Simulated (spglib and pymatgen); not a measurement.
Dy2CoGe2: monoclinic, a = 10.4393 Å, b = 4.2289 Å, c = 10.1329 Å, α = 90.00°, β = 117.83°, γ = 90.00°.

### Question
Give the spacings of the planes (-1 2 -1) and (-1 3 3) and the angle between them.

### Answer
d(-1 2 -1) = 1.964 Å, d(-1 3 3) = 1.298 Å, angle between normals 40.4°; both lie in the zone [9 4 -1].

### Question
Compute d for (1 -2 3) and (1 3 -2) and their interplanar angle.

### Answer
d(1 -2 3) = 1.619 Å, d(1 3 -2) = 1.358 Å, angle between normals 149.8°; both lie in the zone [-1 1 1].

### Question
Compute d for (-2 -1 3) and (3 -1 0) and their interplanar angle.

### Answer
d(-2 -1 3) = 2.606 Å, d(3 -1 0) = 2.488 Å, angle between normals 76.4°; both lie in the zone [395].

Structure: Materials Project mp-1101087, relaxed with DFT. (spglib and pymatgen; tolerance 0.01 Å.)
